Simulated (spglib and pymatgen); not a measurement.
## PmZn$_{3}$ in P6₃/mmc

Space group P6₃/mmc (No. 194); a = 6.4366 Å, b = 6.4366 Å, c = 4.3368 Å, α = 90.00°, β = 90.00°, γ = 120.00°

| atom | site | symmetry | x | y | z |
|---|---|---|---|---|---|
| Pm | 2d | -6m2 | 0.6667 | 0.3333 | 0.2500 |
| Zn | 6h | mm2 | 0.1419 | 0.2839 | 0.2500 |

Decompose the zone-centre vibrations into irreducible representations and say which are IR or Raman active.

Point group 6/mmm, 8 atoms in the primitive cell, 24 modes. Γ = A1g + A2g + 2B1g + E1g + 3E2g + 2A2u + B1u + B2u + 3E1u + E2u. Acoustic: A2u + E1u. IR active: A2u + 2E1u. Raman active: A1g + E1g + 3E2g. Silent: A2g + 2B1g + B1u + B2u + E2u. (Labels as in phonopy's character tables, standard setting.)

Structure: Materials Project mp-862732, relaxed with DFT. By spglib and pymatgen, symprec 0.01 Å.
